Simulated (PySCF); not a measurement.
ClGeH₃Zn, SMILES [GeH3][Zn][Cl]. Atoms are numbered in the order given.

```xyz
6

Zn     0.0000     0.0000    -0.5974
Cl     0.0000     0.0000    -2.7301
Ge     0.0000     0.0000     1.7900
H      1.2465     0.7197     2.3506
H     -1.2465     0.7197     2.3506
H      0.0000    -1.4394     2.3506
```
Charge 0, spin multiplicity 1.

Coordinates come from a B3LYP-D3(BJ)/def2-SVP optimisation. The structure was generated by enumeration; whether it is a known compound was not checked.

Level of theory: M06-2X/def2-TZVPD in PySCF.

Symmetry labels are those of the subgroup Cs that the program uses (full group C3v).

Problem. List the valence orbital energies around the gap with their symmetry. (Estimate from the structure and the level; the computed values follow.)

Solution. 
| orbital | symmetry | energy (eV) |
|---|---|---|
| HOMO−7 | A' | -18.50 |
| HOMO−6 | A' | -16.77 |
| HOMO−5 | A' | -11.67 |
| HOMO−4 | A' | -10.99 |
| HOMO−3 | A" | -10.99 |
| HOMO−2 | A' | -10.11 |
| HOMO−1 | A" | -10.11 |
| HOMO | A' | -9.12 |
| LUMO | A' | -0.67 |
| LUMO+1 | A" | -0.67 |
| LUMO+2 | A' | -0.41 |
| LUMO+3 | A' | 0.52 |
